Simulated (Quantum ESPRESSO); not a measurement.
**A self-consistent single point of TiAl (P4/mmm, 2 atoms in the cell) with Quantum ESPRESSO**

Computed with PBE, SSSP 1.1.2 efficiency (PBE) pseudopotentials (plane waves; Quantum ESPRESSO).

The input file:

```fortran
&control
    calculation = 'scf',
    prefix = 'tial',
    outdir = './work',
    pseudo_dir = './',
    tprnfor = .true.,
    tstress = .true.,
/
&system
    ibrav = 6,
    celldm(1) = 5.3746645574,
    celldm(3) = 1.438162544170,
    nat = 2,
    ntyp = 2,
    ecutwfc = 50,
    ecutrho = 400,
    occupations = 'smearing',
    smearing = 'gaussian',
    degauss = 0.0073499,
/
&electrons
    conv_thr = 1.0d-9,
    mixing_beta = 0.3,
/
ATOMIC_SPECIES
Ti    47.8670  ti_pbe_v1.4.uspp.F.UPF
Al    26.9815  Al.pbe-n-kjpaw_psl.1.0.0.UPF
ATOMIC_POSITIONS crystal
Ti    0.0000000000    0.0000000000    0.0000000000
Al    0.5000000000    0.5000000000    0.5000000000
K_POINTS automatic
7 7 5  0 0 0
```

Output (repeated stretches shortened):

```
     file Al.pbe-n-kjpaw_psl.1.0.0.UPF: wavefunction(s)  3S 3P renormalized
     G-vector sticks info
     --------------------
     sticks:   dense  smooth     PW     G-vecs:    dense   smooth      PW
     Sum         925     465    145                30117    10603    1843

     bravais-lattice index     =            6
     lattice parameter (alat)  =       5.3747  a.u.
     unit-cell volume          =     223.2863 (a.u.)^3
     number of atoms/cell      =            2
     number of atomic types    =            2
     number of electrons       =        15.00
     number of Kohn-Sham states=           12
     kinetic-energy cutoff     =      50.0000  Ry
     charge density cutoff     =     400.0000  Ry
     scf convergence threshold =      1.0E-09
     mixing beta               =       0.3000
     number of iterations used =            8  plain     mixing
     Exchange-correlation= SLA  PW   PBX  PBC
                           (   1   4   3   4   0   0   0)

     crystal axes: (cart. coord. in units of alat)
               a(1) = (   1.000000   0.000000   0.000000 )
               a(2) = (   0.000000   1.000000   0.000000 )
               a(3) = (   0.000000   0.000000   1.438163 )

     reciprocal axes: (cart. coord. in units 2 pi/alat)
               b(1) = (  1.000000  0.000000  0.000000 )
               b(2) = (  0.000000  1.000000  0.000000 )
               b(3) = (  0.000000  0.000000  0.695332 )

     ./ti_pbe_v1.4.uspp.F.UPF
     Pseudo is Ultrasoft + core correction, Zval = 12.0
     Using radial grid of  851 points,  6 beta functions with:
     Q(r) pseudized with  6 coefficients,  rinner =    1.000   1.000   1.000
                                                       1.000   1.000

     ./Al.pbe-n-kjpaw_psl.1.0.0.UPF
     Pseudo is Projector augmented-wave + core cor, Zval =  3.0
     Shape of augmentation charge: PSQ
     Using radial grid of 1135 points,  6 beta functions with:
     Q(r) pseudized with 0 coefficients

     atomic species   valence    mass     pseudopotential
     Ti               12.00    47.86700     Ti( 1.00)
     Al                3.00    26.98150     Al( 1.00)

     16 Sym. Ops., with inversion, found

   Cartesian axes

     site n.     atom                  positions (alat units)
         1        Ti     tau(   1) = (   0.0000000   0.0000000   0.0000000  )
         2        Al     tau(   2) = (   0.5000000   0.5000000   0.7190813  )

     number of k points=    30  Gaussian smearing, width (Ry)=  0.0073
                       cart. coord. in units 2pi/alat
        k(    1) = (   0.0000000   0.0000000   0.0000000), wk =   0.0081633
        k(    2) = (   0.0000000   0.0000000   0.1390663), wk =   0.0163265
        k(    3) = (   0.0000000   0.0000000   0.2781327), wk =   0.0163265
   [... 27 lines left out ...]

     Dense  grid:    30117 G-vectors     FFT dimensions: (  36,  36,  50)

     Smooth grid:    10603 G-vectors     FFT dimensions: (  25,  25,  36)

     Initial potential from superposition of free atoms

     starting charge      13.9977, renormalised to      15.0000

     negative rho (up, down):  1.036E-03 0.000E+00

     Self-consistent Calculation

     iteration #  1     ecut=    50.00 Ry     beta= 0.30
     Davidson diagonalization with overlap
     ethr =  1.00E-02,  avg # of iterations =  3.8

     negative rho (up, down):  1.246E-03 0.000E+00

     total energy              =    -158.73060782 Ry
     estimated scf accuracy    <       0.52509530 Ry

     iteration #  2     ecut=    50.00 Ry     beta= 0.30
     Davidson diagonalization with overlap
     ethr =  3.50E-03,  avg # of iterations =  2.0

     negative rho (up, down):  9.130E-04 0.000E+00

     total energy              =    -158.80883190 Ry
     estimated scf accuracy    <       0.05295696 Ry

     iteration #  3     ecut=    50.00 Ry     beta= 0.30
     Davidson diagonalization with overlap
     ethr =  3.53E-04,  avg # of iterations =  2.8

     negative rho (up, down):  6.819E-04 0.000E+00

     total energy              =    -158.81059272 Ry
     estimated scf accuracy    <       0.01028052 Ry

   [... 7 blocks of this kind left out ...]

     iteration # 11     ecut=    50.00 Ry     beta= 0.30
     Davidson diagonalization with overlap
     ethr =  3.19E-10,  avg # of iterations =  1.9

     negative rho (up, down):  5.939E-04 0.000E+00

     total energy              =    -158.81280836 Ry
     estimated scf accuracy    <       0.00000011 Ry

     iteration # 12     ecut=    50.00 Ry     beta= 0.30
     Davidson diagonalization with overlap
     ethr =  3.19E-10,  avg # of iterations =  3.1

     negative rho (up, down):  5.938E-04 0.000E+00

     End of self-consistent calculation

          k = 0.0000 0.0000 0.0000 (  1313 PWs)   bands (ev):

   -45.9670 -22.3499 -21.9414 -21.9414   1.7701   8.8817   9.8745  10.3518
    12.8019  12.8019  13.8989  16.7546

          k = 0.0000 0.0000 0.1391 (  1333 PWs)   bands (ev):

   -45.9668 -22.3553 -21.9412 -21.9412   2.1232   7.5959   9.9295  10.8862
    12.6733  12.6733  13.9035  17.8764

   [... 28 blocks of this kind left out ...]

     the Fermi energy is    10.6904 ev

!    total energy              =    -158.81280838 Ry
     estimated scf accuracy    <          9.3E-11 Ry
     smearing contrib. (-TS)   =      -0.00109681 Ry
     internal energy E=F+TS    =    -158.81171157 Ry

     The total energy is F=E-TS. E is the sum of the following terms:
     one-electron contribution =     -57.97967394 Ry
     hartree contribution      =      33.79461698 Ry
     xc contribution           =     -20.67783208 Ry
     ewald contribution        =     -79.25569425 Ry
     one-center paw contrib.   =     -34.69312828 Ry

     convergence has been achieved in  12 iterations

     negative rho (up, down):  5.938E-04 0.000E+00

     Forces acting on atoms (cartesian axes, Ry/au):

     atom    1 type  1   force =     0.00000000    0.00000000    0.00000000
     atom    2 type  2   force =     0.00000000    0.00000000    0.00000000

     Total force =     0.000000     Total SCF correction =     0.000000

     negative rho (up, down):  5.938E-04 0.000E+00
          total   stress  (Ry/bohr**3)                   (kbar)     P=      -20.49
  -0.00012982   0.00000000   0.00000000          -19.10        0.00        0.00
   0.00000000  -0.00012982   0.00000000            0.00      -19.10        0.00
   0.00000000   0.00000000  -0.00015822            0.00        0.00      -23.28

   JOB DONE.
```

The run converged in 12 iterations.

The starting cell has typed, rounded lattice constants, without a prior relaxation at this level. Its lattice was rescaled by up to half a per cent. Spin polarisation is off.
